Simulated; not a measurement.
# S on Cu(110): change of the work function, part 4 of 4

Wanted: Δφ(θ) for S/Cu(110), starting from the hollow site.

Plane-wave DFT, PBE, built-in PAW.

So far, work function, upper face (eV): step 2 (the clean slab) 4.43; step 3 (37 atoms, coverage 0.111 ML, cell 3x3) 4.63; step 4 (17 atoms, coverage 0.25 ML, cell 2x2) 4.88; step 5 (18 atoms, coverage 0.5 ML, cell 2x2) 5.19.

### 6. Adsorbate added, k-mesh 12×12×1, coverage 1 ML

System of this step: Cu4S (S/Cu(110)). The cell holds 5 atoms: 4 Cu and 1 S. Its edges and angles: a = 3.610 Å, b = 2.553 Å, c = 22.830 Å, α = 90.0°, β = 90.0°, γ = 90.0°. Vacuum lies along c.

Another coverage, to see how the dipoles act on each other as their distance changes.

Contents of input.yaml:

```yaml
crystal:
  lattice:
    - [3.61, 0.0, 0.0]
    - [0.0, 2.5526554801, 0.0]
    - [0.0, 0.0, 22.8303821922]
  atoms:
    - { symbol: Cu, position: [0.5, 0.5, 0.3942115346] }
    - { symbol: Cu, position: [0.0, 0.0, 0.4501163255] }
    - { symbol: Cu, position: [0.5, 0.5, 0.5093517742] }
    - { symbol: Cu, position: [0.0, 0.0, 0.5604391874] }
    - { symbol: S, position: [0.5, 0.5, 0.6057884654] }
kpoints:
  mp_grid: { grid: [12, 12, 1] }
hamiltonian:
  xc: pbe
scf:
  occupations: { method: fermi_dirac, width: 0.1 }
  convergence: { dr2_threshold: 1.0e-08 }
efield:
  axis: 3
  dipole_correction: true
  ramp_position: 0.97
  ramp_width: 0.06
relax:
  f_tol: 0.02
  max_steps: 60
  constraints: [{ sites: [0, 1] }]
output:
  write_potential: true
  write_density: true
  volumetric_format: npy
```

Command:

```bash
> dft run input.yaml --threads 4 --pin off --max-ram 16384MiB --backend cpu --events-out ev --progress --plain --runs-dir out
```

Numbers of over 12 decimals in the logs are rounded to 6 here.

The program printed:

```text
[...]
Crystal: 5 atoms, lattice volume = 210.384 Å³
Basis set: ecut = 420 eV, 4125 PW (Γ), exchange–correlation on 50×36×320 points (8 copies of the dense FFT grid, shifted against one another)
Bands: 50, of which v1, the nominal top of the filled ones, is band 41 counted from 1 (40 counted from 0)
Symmetry: 4 space group operations
[...]
--- Relaxed structure (5 steps of the walk, 5 accepted, 0 SCFs on fresh bases) ---
  F+E_penalty+E_count = -27401.56206034 eV   max|allowed force component| = 3.282e-3 eV/Å
  atoms:
    - { symbol: Cu, position: [0.5, 0.5, 0.394212] }
    - { symbol: Cu, position: [0.0, 0.0, 0.450116] }
    - { symbol: Cu, position: [0.5, 0.5, 0.506294] }
    - { symbol: Cu, position: [0.0, 0.0, 0.566004] }
    - { symbol: S, position: [0.5, 0.5, 0.614608] }
[key lines of the parts left out:]
SCF converged after 9 iterations
Free energy (F): -27401.562060 eV
Fermi energy:    1.156663 eV
Dipole field:    D = -0.025375 V/Å  (p = -0.029502 e·Å, saw-weighted, corrected)
Work function:   Φ+ = 5.0869 eV   Φ− = 4.5076 eV
```

Wall time 73 s (4 threads of Arm Neoverse V1, shared host); peak memory 0.74 GiB; 4.8 min of CPU time.

Relaxation path:

```
step  energy less that of the first step (eV)  largest force component (eV/Å)
   1                                   0.0000                          1.4972
   2                                  -0.0780                          1.0173
   3                                  -0.1630                          0.0889
   4                                  -0.1640                          0.0677
   5                                  -0.1652                          0.0033
```

The run keeps the 4 symmetry operations that it works with, so distortions that break them were not tested.

The atoms that moved most (Å):

```
atom     dx     dy      dz  length
  S5  0.000  0.000   0.201   0.201
 Cu4  0.000  0.000   0.127   0.127
 Cu3  0.000  0.000  -0.070   0.070
```

Final coordinates:

```cif
data_structure
_symmetry_space_group_name_H-M 'P 1'
_symmetry_Int_Tables_number 1
_cell_length_a 3.6100
_cell_length_b 2.5527
_cell_length_c 22.8304
_cell_angle_alpha 90.000
_cell_angle_beta 90.000
_cell_angle_gamma 90.000
_cell_volume 210.38
loop_
_atom_site_label
_atom_site_type_symbol
_atom_site_fract_x
_atom_site_fract_y
_atom_site_fract_z
_atom_site_occupancy
Cu1 Cu 0.50000 0.50000 0.39421 1
Cu2 Cu 0.00000 0.00000 0.45012 1
Cu3 Cu 0.50000 0.50000 0.50629 1
Cu4 Cu 0.00000 0.00000 0.56600 1
S5 S 0.50000 0.50000 0.61461 1
```

Running mean over 1.276 Å of the planar mean; the ramp of the sawtooth is left out. The electron's electrostatic potential energy less the Fermi level by z:

```
z (Å)  electron's electrostatic potential energy less the Fermi level (eV)
    3                                                                 4.51
    4                                                                 4.51
    5                                                                 4.51
    6                                                                 4.49
    7                                                                 4.26
    8                                                                 1.05
    9                                                                -7.48
   10                                                                -8.66
   11                                                                -8.71
   12                                                                -8.27
   13                                                                -10.1
   14                                                                -8.23
   15                                                                 1.24
   16                                                                 4.90
   17                                                                 5.08
   18                                                                 5.09
   19                                                                 5.09
```

The relaxation took 5 steps and lowered the energy by 0.17 eV; the largest force on the free atoms ends at 0.0033 eV/Å.

The covered face has 5.09 eV, +0.65 eV against the clean one; the bare back face has moved by +0.08 eV, a measure of how thin the slab is.

### 7. Work function against coverage

This step: plane-wave DFT, PBE, built-in PAW; work function against coverage.

The runs are now put side by side.

Numbers from this step:

```
work function of the clean face     : 4.434 eV
largest change of the work function : 0.7515 eV
```

Work function of the covered face against coverage:

```
coverage (adsorbates/nm²)  work function of the covered face (eV)
                     0.00                                    4.43
                     1.21                                    4.63
                     2.71                                    4.88
                     5.43                                    5.19
                    10.85                                    5.09
```

The dipole per adsorbate comes from the change of the cell's dipole. Coverage, by row:

```
coverage (1/nm²)  coverage (ML)  work function (eV)  change (eV)  dipole per adsorbate, positive end outwards (debye)  mean height of the added atoms over the highest substrate atom (Å)
           1.206         0.1111               4.633       0.1987                                               -0.462                                                               1.067
           2.713           0.25               4.882       0.4484                                               -0.448                                                               1.038
           5.426            0.5               5.185       0.7515                                               -0.417                                                              0.9232
           10.85              1               5.087       0.6529                                                -0.14                                                                1.11
```

### 8. Summary of results

| Property | Result |
| --- | --- |
| work function of the clean face | 4.43 eV |
| work function at 0.11 ML | 4.63 eV |
| work function at 0.25 ML | 4.88 eV |
| work function at 0.5 ML | 5.19 eV |
| work function at 1 ML | 5.09 eV |
| dipole per adsorbate at 0.11 ML, positive end outwards | -0.46 D |

What this shows: S raises the work function of Cu(110) at the lowest coverage, by 0.20 eV: the adsorbate layer has its negative end outwards. The dipole per adsorbate falls from 0.46 to 0.14 D as the layer fills. Neighbouring dipoles depolarise each other, and heights and bonding change with coverage too. At the highest coverage the adsorbates are pressed to about 2.6 Å, closer than unbonded atoms of this kind usually come, so a real layer may not reach it. The slab has 4 layers, at the tabulated experimental lattice constant, one starting site was run, and quantum-size effects of a slab this thin can reach one or two tenths of an eV.

[Logs are printed without paths, hosts, clocks, repeated set-up lines and the standing remarks that a program may print on its own settings, such as how far it seeks lower states.]

[Hosts, paths, dates, database ids (printed as entryN), source tags and the programs' standing remarks are cut or masked in the printed files.]

[Maps of the electrostatic potential energy from the program leave out the sawtooth potential of an applied field or a dipole correction, so their vacuum need not be flat; planar profiles and work functions include it.]
